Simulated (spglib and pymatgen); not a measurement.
Total pair distribution g(r) of the ideal crystal, all pairs weighted alike, broadened by a Gaussian of σ = 0.08 Å:

(r (Å), g(r)): (2.1, 0.00); (2.2, 0.02); (2.3, 0.61); (2.4, 4.08); (2.5, 5.69); (2.6, 1.69); (2.7, 0.62); (2.8, 2.69); (2.9, 2.92); (3.0, 0.66); (3.1, 0.03); (3.2, 0.00); (3.3, 0.00); (3.4, 0.00); (3.5, 0.00); (3.6, 0.00); (3.7, 0.00); (3.8, 0.04); (3.9, 0.72); (4.0, 2.99); (4.1, 2.60); (4.2, 0.47); (4.3, 0.02); (4.4, 0.00); (4.5, 0.06); (4.6, 1.08); (4.7, 4.40); (4.8, 3.98); (4.9, 1.90); (5.0, 1.28); (5.1, 0.27); (5.2, 0.01); (5.3, 0.00); (5.4, 0.00); (5.5, 0.02); (5.6, 0.29); (5.7, 0.83); (5.8, 0.50); (5.9, 0.06); (6.0, 0.05)

**Question.** Which structure gives this pair distribution?
A. AlNi, Pm-3m (No. 221), a = b = c = 2.8597 Å, α = β = γ = 90.00°
B. AlP, F-43m (No. 216), a = b = c = 5.4730 Å, α = β = γ = 90.00°
C. Ni2Ge, P6₃/mmc (No. 194), a = b = 3.9798 Å, c = 5.0239 Å, α = β = 90.00°, γ = 120.00°
D. Al3Ni, Pnma (No. 62), a = 6.5589 Å, b = 7.3043 Å, c = 4.7706 Å, α = β = γ = 90.00°

**Answer.** A, AlNi, Pm-3m (No. 221), a = b = c = 2.8597 Å, α = β = γ = 90.00°

Other candidates: AlP, DFT-relaxed, Materials Project mp-1550; Al3Ni, DFT-relaxed, Materials Project mp-622209; Ni2Ge, DFT-relaxed, Materials Project mp-1594.

The structure is the DFT-relaxed one (GGA, GGA+U or r2SCAN) of Materials Project entry mp-1487. By spglib and pymatgen, symprec 0.01 Å.
